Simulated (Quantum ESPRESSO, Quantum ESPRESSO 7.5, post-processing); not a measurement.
## TlMgBr3 (cubic perovskite type): gap and tunnelling decay against the lattice constant

Aim: the equilibrium lattice constant of TlMgBr3 (cubic perovskite type), and how gap and tunnelling decay along [001] change around it.

Method: plane-wave DFT, PBE, GBRV ultrasoft pseudopotentials, in Quantum ESPRESSO 7.5.

This is a report of a sequence of runs, with most program output left out.

The structure was built from a prototype and need not be the compound's stable phase.

## (1) The structure

It takes space group Pm-3m (No. 221, cubic). Conventional cell: a = 5.064 Å, b = 5.064 Å, c = 5.064 Å, α = 90.00°, β = 90.00°, γ = 90.00°. Tl has 12 Br at 3.58 Å nearest. Nearest to Br lie 2 Mg at 2.53 Å. Nearest to Mg lie 6 Br at 2.53 Å. Farther neighbours and most contacts between anions are not listed.

## (2) SCF with pw.x, a = 5.064 Å

pwcond needs a cell whose third axis lies along the current and stands perpendicular to the other two.

a0.scf.in reads:

```
&control
  prefix = 'a0.scf'
  outdir = './out'
  pseudo_dir = './pseudo'
  calculation = 'scf'
  tprnfor = .true.
/
&system
  ibrav = 0
  nat = 5
  ntyp = 3
  ecutwfc = 40
  ecutrho = 200
  occupations = 'fixed'
  nbnd = 26
/
&electrons
  conv_thr = 1e-09
  mixing_beta = 0.6
  electron_maxstep = 120
/
ATOMIC_SPECIES
  Tl  204.3800  tl_pbe_v1.2.uspp.F.UPF
  Br  79.9040  br_pbe_v1.4.uspp.F.UPF
  Mg  24.3050  mg_pbe_v1.4.uspp.F.UPF
CELL_PARAMETERS angstrom
  5.06400000000000 0.00000000000000 0.00000000000000
  0.00000000000000 5.06400000000000 0.00000000000000
  0.00000000000000 0.00000000000000 5.06400000000000
ATOMIC_POSITIONS crystal
  Tl  0.000000000000 0.000000000000 0.000000000000
  Br  0.500000000000 0.500000000000 0.000000000000
  Mg  0.500000000000 0.500000000000 0.500000000000
  Br  0.500000000000 0.000000000000 0.500000000000
  Br  0.000000000000 0.500000000000 0.500000000000
K_POINTS automatic
  6 6 6 0 0 0
```

Run with:

```console
$ OMP_NUM_THREADS=1 mpirun -n 4 pw.x -nk 4 -in a0.scf.in > a0.scf.out
```

The job ended after 13 s (4 MPI ranks of Arm Neoverse V1, shared host; peak memory 0.44 GiB).

This step gave:

| Item | Value |
| --- | --- |
| free energy | -5595.1782 eV |
| valence top, on the run's zero | 4.955 eV |
| conduction bottom, on the run's zero | 8.214 eV |
| gap by band count | 3.259 eV |

## (3) Complex bands with pwcond.x, a = 5.064 Å

ikind = 0 solves one period of the crystal for all kz, real and complex, at each energy and k across. ewind and epsproj trim the two-dimensional plane-wave basis; nz1 sets the subslabs.

a0.cbs.in reads:

```
&inputcond
  outdir = './out'
  prefixl = 'a0.scf'
  band_file = 'a0.cbs'
  ikind = 0
  ewind = 4.0
  epsproj = 1e-05
  nz1 = 7
  energy0 = 5.98
  denergy = -0.23
/
3
  0.00000000 0.00000000 1.00000000
  0.50000000 0.00000000 1.00000000
  0.50000000 0.50000000 1.00000000
31
```

Run with:

```console
$ OMP_NUM_THREADS=1 mpirun -n 4 pwcond.x -in a0.cbs.in > a0.cbs.out
```

Elapsed: 5.4 min, on 4 MPI ranks; peak memory 0.41 GiB.

Numbers from this step:

| Item | Value |
| --- | --- |
| peak of the smallest κ at the zone centre | 0.286 Å⁻¹ |
| energy of the peak at the zone centre | 1.15 eV |
| peak of the smallest κ at (1/2, 0) | 0.336 Å⁻¹ |
| peak of the smallest κ at (1/2, 1/2) | 0.308 Å⁻¹ |

K across = (0, 0) in the cell's reciprocal vectors; values within 0.0025 1/Å of each other count once, columns are sorted by size at each energy, a dash where no further value was kept. Im kz of the slowest decaying states against energy, zero at the highest filled level of the SCF mesh:

```csv
energy (eV),decay 1 (Å⁻¹),decay 2 (Å⁻¹),decay 3 (Å⁻¹)
-0.92,0.097,0.195,0.249
-0.69,0.11,0.133,0.193
-0.23,0.193,0.253,0.31
0.00,0.232,0.278,0.351
0.46,0.271,0.304,0.407
0.69,0.281,0.309,0.427
1.15,0.286,0.308,0.456
1.38,0.282,0.303,0.466
1.61,0.276,0.295,0.474
2.07,0.251,0.268,0.485
2.30,0.232,0.249,0.487
2.76,0.177,0.193,0.488
2.99,0.133,0.151,0.486
3.45,0.48,0.5,0.526
3.68,0.472,0.475,0.515
3.91,0.44,0.469,0.502
4.37,0.005,0.355,0.453
4.60,0.297,0.444,0.455
5.06,0.416,0.425,0.569
5.29,0.394,0.415,0.542
5.75,0.342,0.398,0.486
5.98,0.078,0.311,0.393
```

K across = (1/2, 0) in the cell's reciprocal vectors; values within 0.0025 1/Å of each other count once, columns are sorted by size at each energy, a dash where no further value was kept. Table of Im kz of the slowest decaying states by energy, zero at the highest filled level of the SCF mesh:

```csv
energy (eV),decay 1 (Å⁻¹),decay 2 (Å⁻¹),decay 3 (Å⁻¹)
-0.92,0.352,0.445,1.10
-0.69,0.03,0.084,0.088
-0.46,0.171,0.201,0.224
-0.23,0.255,0.293,0.298
0.00,0.013,0.288,0.34
0.23,0.194,0.31,0.376
0.46,0.267,0.324,0.404
0.69,0.32,0.333,0.427
0.92,0.336,0.362,0.445
1.15,0.336,0.397,0.459
1.38,0.331,0.426,0.47
1.61,0.323,0.452,0.479
1.84,0.311,0.474,0.485
2.07,0.295,0.47,0.49
2.30,0.273,0.45,0.493
2.53,0.246,0.426,0.494
2.76,0.21,0.398,0.493
2.99,0.159,0.365,0.491
3.22,0.062,0.326,0.488
3.45,0.277,0.483,0.552
3.68,0.21,0.477,0.552
3.91,0.094,0.469,0.526
4.14,0.46,0.495,0.541
4.37,0.45,0.456,0.462
4.60,0.402,0.426,0.438
4.83,0.298,0.386,0.425
5.06,0.016,0.034,0.102
5.29,0.155,0.161,0.266
5.52,0.2,0.209,0.215
5.75,0.092,0.23,0.244
5.98,0.257,0.269,0.329
```

K across = (1/2, 1/2) in the cell's reciprocal vectors; values within 0.0025 1/Å of each other count once, columns are sorted by size at each energy, a dash where no further value was kept. Table of Im kz of the slowest decaying states by energy, zero at the highest filled level of the SCF mesh:

```csv
energy (eV),decay 1 (Å⁻¹),decay 2 (Å⁻¹),decay 3 (Å⁻¹)
-0.92,0.159,0.187,0.801
-0.69,0.202,0.237,0.887
-0.46,0.232,0.275,0.938
-0.23,0.255,0.304,0.917
0.00,0.04,0.082,0.272
0.23,0.195,0.286,0.349
0.46,0.269,0.296,0.366
0.69,0.302,0.322,0.38
0.92,0.307,0.365,0.391
1.15,0.308,0.401,0.905
1.38,0.308,0.408,0.431
1.61,0.305,0.414,0.457
1.84,0.3,0.418,0.478
2.07,0.293,0.42,0.496
2.30,0.284,0.421,0.511
2.53,0.271,0.42,0.522
2.76,0.256,0.417,0.53
2.99,0.236,0.413,0.535
3.22,0.212,0.408,0.536
3.45,0.181,0.401,0.535
3.68,0.138,0.392,0.493
3.91,0.061,0.381,0.447
4.14,0.369,0.395,0.513
4.37,0.334,0.354,0.5
4.60,0.257,0.336,0.483
4.83,0.139,0.316,0.463
5.06,0.292,0.44,0.847
5.29,0.264,0.412,0.82
5.52,0.23,0.379,0.792
5.75,0.185,0.341,0.763
5.98,0.12,0.301,0.733
```

## (4) SCF with pw.x, a = 5.226 Å

a1.scf.in, as its differences from the input of step 2:

```diff
@@ -1,3 +1,3 @@
 &control
-  prefix = 'a0.scf'
+  prefix = 'a1.scf'
   outdir = './out'
@@ -26,5 +26,5 @@
 CELL_PARAMETERS angstrom
-  5.06400000000000 0.00000000000000 0.00000000000000
-  0.00000000000000 5.06400000000000 0.00000000000000
-  0.00000000000000 0.00000000000000 5.06400000000000
+  5.22600000000000 0.00000000000000 0.00000000000000
+  0.00000000000000 5.22600000000000 0.00000000000000
+  0.00000000000000 0.00000000000000 5.22600000000000
 ATOMIC_POSITIONS crystal
```

Run with:

```console
$ OMP_NUM_THREADS=1 mpirun -n 4 pw.x -nk 4 -in a1.scf.in > a1.scf.out
```

It took 13 s on 4 MPI ranks; peak memory 0.45 GiB; 53 s of CPU time.

Read from the output:

```
free energy                          : -5595.5042 eV
valence top, on the run's zero       : 3.906 eV
conduction bottom, on the run's zero : 6.857 eV
gap by band count                    : 2.951 eV
```

## (5) Complex bands with pwcond.x, a = 5.226 Å

a1.cbs.in, as its differences from the input of step 3:

```diff
@@ -2,4 +2,4 @@
   outdir = './out'
-  prefixl = 'a0.scf'
-  band_file = 'a0.cbs'
+  prefixl = 'a1.scf'
+  band_file = 'a1.cbs'
   ikind = 0
```

Run with:

```console
$ OMP_NUM_THREADS=1 mpirun -n 4 pwcond.x -in a1.cbs.in > a1.cbs.out
```

It took 6.2 min on 4 MPI ranks; peak memory 0.44 GiB.

Read from the output:

* peak of the smallest κ at the zone centre: 0.295 Å⁻¹
* energy of the peak at the zone centre: 0.69 eV
* peak of the smallest κ at (1/2, 0): 0.352 Å⁻¹
* peak of the smallest κ at (1/2, 1/2): 0.336 Å⁻¹

K across = (0, 0) in the cell's reciprocal vectors; values within 0.0025 1/Å of each other count once, columns are sorted by size at each energy, a dash where no further value was kept. Im kz of the slowest decaying states against energy, zero at the highest filled level of the SCF mesh:

```csv
energy (eV),decay 1 (Å⁻¹),decay 2 (Å⁻¹),decay 3 (Å⁻¹)
-0.92,0.147,0.363,1.17
-0.69,0.315,1.14,1.63
-0.23,0.237,0.24,0.305
0.00,0.265,0.273,0.354
0.46,0.291,0.307,0.419
0.69,0.295,0.314,0.442
1.15,0.29,0.316,0.475
1.38,0.282,0.311,0.487
1.61,0.27,0.303,0.497
2.07,0.233,0.276,0.509
2.30,0.206,0.257,0.513
2.76,0.117,0.2,0.516
2.99,0.158,0.515,0.552
3.45,0.503,0.511,0.54
3.68,0.471,0.507,0.529
3.91,0.435,0.502,0.516
4.37,0.337,0.486,0.49
4.60,0.264,0.469,0.484
5.06,0.431,0.47,0.563
5.29,0.029,0.409,0.463
5.75,0.122,0.358,0.455
5.98,0.065,0.112,0.14
```

## (6) SCF with pw.x, a = 5.387 Å

a2.scf.in, as its differences from the input of step 4:

```diff
@@ -1,3 +1,3 @@
 &control
-  prefix = 'a1.scf'
+  prefix = 'a2.scf'
   outdir = './out'
@@ -26,5 +26,5 @@
 CELL_PARAMETERS angstrom
-  5.22600000000000 0.00000000000000 0.00000000000000
-  0.00000000000000 5.22600000000000 0.00000000000000
-  0.00000000000000 0.00000000000000 5.22600000000000
+  5.38700000000000 0.00000000000000 0.00000000000000
+  0.00000000000000 5.38700000000000 0.00000000000000
+  0.00000000000000 0.00000000000000 5.38700000000000
 ATOMIC_POSITIONS crystal
```

Run with:

```console
$ OMP_NUM_THREADS=1 mpirun -n 4 pw.x -nk 4 -in a2.scf.in > a2.scf.out
```

The job ended after 19 s (4 MPI ranks; peak memory 0.41 GiB).

Numbers from this step:

| Item | Value |
| --- | --- |
| free energy | -5595.5630 eV |
| valence top, on the run's zero | 3.000 eV |
| conduction bottom, on the run's zero | 5.619 eV |
| gap by band count | 2.619 eV |

The run needed 11 iterations to bring the estimated error under 1e-09 Ry.

## (7) Complex bands with pwcond.x, a = 5.387 Å

a2.cbs.in, as its differences from the input of step 5:

```diff
@@ -2,4 +2,4 @@
   outdir = './out'
-  prefixl = 'a1.scf'
-  band_file = 'a1.cbs'
+  prefixl = 'a2.scf'
+  band_file = 'a2.cbs'
   ikind = 0
```

Run with:

```console
$ OMP_NUM_THREADS=1 mpirun -n 4 pwcond.x -in a2.cbs.in > a2.cbs.out
```

It took 6.9 min on 4 MPI ranks; peak memory 0.43 GiB.

Numbers from this step:

| Item | Value |
| --- | --- |
| peak of the smallest κ at the zone centre | 0.28 Å⁻¹ |
| peak of the smallest κ at (1/2, 0) | 0.367 Å⁻¹ |
| peak of the smallest κ at (1/2, 1/2) | 0.361 Å⁻¹ |

K across = (0, 0) in the cell's reciprocal vectors; values within 0.0025 1/Å of each other count once, columns are sorted by size at each energy, a dash where no further value was kept. The Im kz of the slowest decaying states by energy, zero at the highest filled level of the SCF mesh:

```csv
energy (eV),decay 1 (Å⁻¹),decay 2 (Å⁻¹),decay 3 (Å⁻¹)
-0.92,0.105,0.184,0.49
-0.69,0.022,0.175,0.196
-0.46,0.151,0.203,0.228
-0.23,0.219,0.281,0.299
0.00,0.251,0.31,0.357
0.23,0.269,0.329,0.399
0.46,0.278,0.34,0.431
0.69,0.28,0.345,0.457
0.92,0.277,0.347,0.477
1.15,0.27,0.344,0.494
1.38,0.258,0.338,0.507
1.61,0.242,0.328,0.518
1.84,0.219,0.315,0.526
2.07,0.19,0.299,0.533
2.30,0.149,0.278,0.538
2.53,0.081,0.252,0.541
2.76,0.219,0.542,0.578
2.99,0.176,0.543,0.556
3.22,0.112,0.53,0.542
3.45,0.5,0.54,0.553
3.68,0.465,0.538,0.541
3.91,0.015,0.424,0.528
4.14,0.372,0.514,0.53
4.37,0.306,0.499,0.526
4.60,0.208,0.482,0.521
4.83,0.045,0.464,0.517
5.06,0.101,0.444,0.513
5.29,0.129,0.422,0.509
5.52,0.027,0.051,0.146
5.75,0.084,0.152,0.157
5.98,0.107,0.164,0.183
```

K across = (1/2, 0) in the cell's reciprocal vectors; values within 0.0025 1/Å of each other count once, columns are sorted by size at each energy, a dash where no further value was kept. Table of Im kz of the slowest decaying states by energy, zero at the highest filled level of the SCF mesh:

```csv
energy (eV),decay 1 (Å⁻¹),decay 2 (Å⁻¹),decay 3 (Å⁻¹)
-0.92,0.029,0.342,1.11
-0.69,0.018,0.394,0.446
-0.23,0.248,0.281,0.379
0.00,0.014,0.298,0.348
0.46,0.3,0.348,0.431
0.69,0.357,0.36,0.459
1.15,0.367,0.439,0.498
1.38,0.364,0.47,0.512
1.61,0.357,0.495,0.523
2.07,0.331,0.516,0.535
2.30,0.31,0.496,0.542
2.76,0.25,0.446,0.545
2.99,0.204,0.414,0.529
3.45,0.328,0.453,0.537
3.68,0.266,0.412,0.532
3.91,0.169,0.366,0.525
4.37,0.253,0.42,0.508
4.60,0.08,0.169,0.497
5.06,0.198,0.216,0.264
5.29,0.251,0.312,0.455
5.75,0.302,0.312,0.352
5.98,0.322,0.33,0.35
```

K across = (1/2, 1/2) in the cell's reciprocal vectors; values within 0.0025 1/Å of each other count once, columns are sorted by size at each energy, a dash where no further value was kept. Table of Im kz of the slowest decaying states by energy, zero at the highest filled level of the SCF mesh:

```csv
energy (eV),decay 1 (Å⁻¹),decay 2 (Å⁻¹),decay 3 (Å⁻¹)
-0.92,0.134,0.195,0.704
-0.69,0.21,0.243,0.862
-0.23,0.297,0.302,0.979
0.00,0.021,0.201,0.321
0.46,0.296,0.347,0.371
0.69,0.354,0.387,0.94
1.15,0.361,0.412,0.439
1.38,0.36,0.421,0.471
1.61,0.358,0.427,0.498
2.07,0.345,0.435,0.537
2.30,0.335,0.436,0.55
2.76,0.305,0.432,0.565
2.99,0.285,0.428,0.567
3.45,0.228,0.414,0.48
3.68,0.184,0.404,0.43
3.91,0.117,0.371,0.391
4.37,0.198,0.359,0.513
4.60,0.337,0.494,0.77
5.06,0.28,0.448,0.706
5.29,0.239,0.422,0.671
5.75,0.052,0.078,0.173
5.98,0.216,0.371,0.552
```

## (8) Self-consistent run, a = 5.549 Å

a3.scf.in, as its differences from the input of step 6:

```diff
@@ -1,3 +1,3 @@
 &control
-  prefix = 'a2.scf'
+  prefix = 'a3.scf'
   outdir = './out'
@@ -26,5 +26,5 @@
 CELL_PARAMETERS angstrom
-  5.38700000000000 0.00000000000000 0.00000000000000
-  0.00000000000000 5.38700000000000 0.00000000000000
-  0.00000000000000 0.00000000000000 5.38700000000000
+  5.54900000000000 0.00000000000000 0.00000000000000
+  0.00000000000000 5.54900000000000 0.00000000000000
+  0.00000000000000 0.00000000000000 5.54900000000000
 ATOMIC_POSITIONS crystal
```

Run with:

```console
$ OMP_NUM_THREADS=1 mpirun -n 4 pw.x -nk 4 -in a3.scf.in > a3.scf.out
```

Elapsed: 19 s, on 4 MPI ranks; peak memory 0.46 GiB; 77 s of CPU time.

Numbers from this step:

```
free energy                          : -5595.4282 eV
valence top, on the run's zero       : 2.206 eV
conduction bottom, on the run's zero : 4.517 eV
gap by band count                    : 2.311 eV
```

## (9) Complex bands with pwcond.x, a = 5.549 Å

a3.cbs.in, as its differences from the input of step 7:

```diff
@@ -2,4 +2,4 @@
   outdir = './out'
-  prefixl = 'a2.scf'
-  band_file = 'a2.cbs'
+  prefixl = 'a3.scf'
+  band_file = 'a3.cbs'
   ikind = 0
```

Run with:

```console
$ OMP_NUM_THREADS=1 mpirun -n 4 pwcond.x -in a3.cbs.in > a3.cbs.out
```

Elapsed: 9.9 min, on 4 MPI ranks; peak memory 0.59 GiB.

The run finished, but its numbers are not taken as the system's. The fault: open channels inside the gap, a failure of the reduced basis.

## (10) Self-consistent run, a = 5.711 Å

a4.scf.in, as its differences from the input of step 8:

```diff
@@ -1,3 +1,3 @@
 &control
-  prefix = 'a3.scf'
+  prefix = 'a4.scf'
   outdir = './out'
@@ -26,5 +26,5 @@
 CELL_PARAMETERS angstrom
-  5.54900000000000 0.00000000000000 0.00000000000000
-  0.00000000000000 5.54900000000000 0.00000000000000
-  0.00000000000000 0.00000000000000 5.54900000000000
+  5.71100000000000 0.00000000000000 0.00000000000000
+  0.00000000000000 5.71100000000000 0.00000000000000
+  0.00000000000000 0.00000000000000 5.71100000000000
 ATOMIC_POSITIONS crystal
```

Run with:

```console
$ OMP_NUM_THREADS=1 mpirun -n 4 pw.x -nk 4 -in a4.scf.in > a4.scf.out
```

Elapsed: 20 s, on 4 MPI ranks; peak memory 0.43 GiB; 81 s of CPU time.

Numbers from this step:

| Item | Value |
| --- | --- |
| free energy | -5595.1546 eV |
| valence top, on the run's zero | 1.514 eV |
| conduction bottom, on the run's zero | 3.539 eV |
| gap by band count | 2.025 eV |

## (11) Complex bands with pwcond.x, a = 5.711 Å

a4.cbs.in, as its differences from the input of step 9:

```diff
@@ -2,4 +2,4 @@
   outdir = './out'
-  prefixl = 'a3.scf'
-  band_file = 'a3.cbs'
+  prefixl = 'a4.scf'
+  band_file = 'a4.cbs'
   ikind = 0
```

Run with:

```console
$ OMP_NUM_THREADS=1 mpirun -n 4 pwcond.x -in a4.cbs.in > a4.cbs.out
```

Wall time 8.4 min (4 MPI ranks); peak memory 0.47 GiB; 34 min of CPU time.

This step gave:

* peak of the smallest κ at the zone centre: 0.248 Å⁻¹
* energy of the peak at the zone centre: 0.46 eV
* peak of the smallest κ at (1/2, 0): 0.391 Å⁻¹
* peak of the smallest κ at (1/2, 1/2): 0.407 Å⁻¹

K across = (0, 0) in the cell's reciprocal vectors; values within 0.0025 1/Å of each other count once, columns are sorted by size at each energy, a dash where no further value was kept. The Im kz of the slowest decaying states by energy, zero at the highest filled level of the SCF mesh:

```csv
energy (eV),decay 1 (Å⁻¹),decay 2 (Å⁻¹),decay 3 (Å⁻¹)
-0.92,0.087,0.251,0.449
-0.69,0.114,0.203,0.486
-0.46,0.038,0.064,0.262
-0.23,0.183,0.28,0.35
0.00,0.224,0.361,0.375
0.23,0.242,0.39,0.415
0.46,0.248,0.398,0.455
0.69,0.246,0.4,0.486
0.92,0.237,0.398,0.511
1.15,0.222,0.393,0.531
1.38,0.198,0.384,0.547
1.61,0.165,0.371,0.561
1.84,0.114,0.355,0.571
2.07,0.334,0.58,0.617
2.30,0.31,0.586,0.614
2.76,0.242,0.58,0.595
2.99,0.192,0.553,0.594
3.22,0.114,0.52,0.584
3.45,0.036,0.482,0.574
3.68,0.435,0.562,0.599
3.91,0.376,0.549,0.599
4.14,0.097,0.296,0.534
4.37,0.131,0.159,0.518
4.60,0.152,0.501,0.594
4.83,0.165,0.482,0.569
5.06,0.074,0.148,0.173
5.29,0.114,0.176,0.22
5.52,0.135,0.175,0.251
5.75,0.147,0.171,0.264
5.98,0.151,0.163,0.265
```

## (12) The series side by side

Energy, gap and decay by lattice constant:

```csv
a (Å),energy over the lowest (eV a cell),gap on the mesh (eV),slowest κ at mid-gap (1/Å),at k across,peak of κ at the zone centre (1/Å)
5.064,0.385,3.26,0.275,the zone centre,0.286
5.226,0.059,2.95,0.277,the zone centre,0.295
5.387,0.000,2.62,0.262,the zone centre,0.280
5.549,0.135,2.31,-,-,-
5.711,0.408,2.02,0.231,the zone centre,0.248
```

## (13) The arithmetic

Through 10 Å of barrier T ∝ exp(−2κd) is exp(−20 × 0.275) = 0.0041 at a = 5.064 Å and exp(−20 × 0.231) = 0.0099 at 5.711 Å, interfaces aside.

## (14) Summary of results

```yaml
lattice_constant_of_least_energy: 5.348 Å
at_a_5p064_a_gap_slowest_decay_at_mid_gap: 3.26 eV, 0.275 1/Å
at_a_5p226_a_gap_slowest_decay_at_mid_gap: 2.95 eV, 0.277 1/Å
at_a_5p387_a_gap_slowest_decay_at_mid_gap: 2.62 eV, 0.262 1/Å
at_a_5p711_a_gap_slowest_decay_at_mid_gap: 2.02 eV, 0.231 1/Å
```

What this shows: At a = 5.387 Å, the point nearest the energy minimum, the gap is 2.62 eV and the slowest state decays with κ = 0.262 1/Å at mid-gap (PBE, GBRV ultrasoft). A third-order Birch-Murnaghan fit puts the least energy at a = 5.348 Å. As the lattice grows from 5.06 to 5.71 Å the gap falls (3.26 to 2.02 eV) and the slowest decay at mid-gap changes direction (0.275 to 0.231 1/Å). Of the three points across the current, the slowest decay belongs to the zone centre throughout. In a two-band model κ at mid-gap is 0.5123 √(m* E_g/4) with m* in electron masses; the values here ask for m* of 0.35 to 0.40, while κ/E_g runs from 0.084 to 0.114 1/(Å eV). κ at mid-gap is interpolated between grid points. Where the gap is indirect this mass is a fitting number, not a band mass. 1 of the lattice constants gave no usable decay constant. The cubic structure is imposed; its stability was not tested, and many such compounds tilt or take other structures. Only three points across the current were solved, and the gap is that of the SCF mesh. A semilocal gap is too small, and so are decay constants deep inside it. Spin-orbit coupling is left out; depending on the atoms that carry the levels of interest, it can split and shift them by tenths of an eV to an eV or more.

[Logs are printed without paths, hosts, clocks, repeated set-up lines and the standing remarks that a program may print on its own settings, such as how far it seeks lower states.]

[Hosts, paths, dates, database ids (printed as entryN), source tags and the programs' standing remarks are cut or masked in the printed files.]

[Maps of the electrostatic potential energy from the unnamed code leave out the sawtooth potential of an applied field or a dipole correction, so their vacuum need not be flat; planar profiles and work functions include it.]
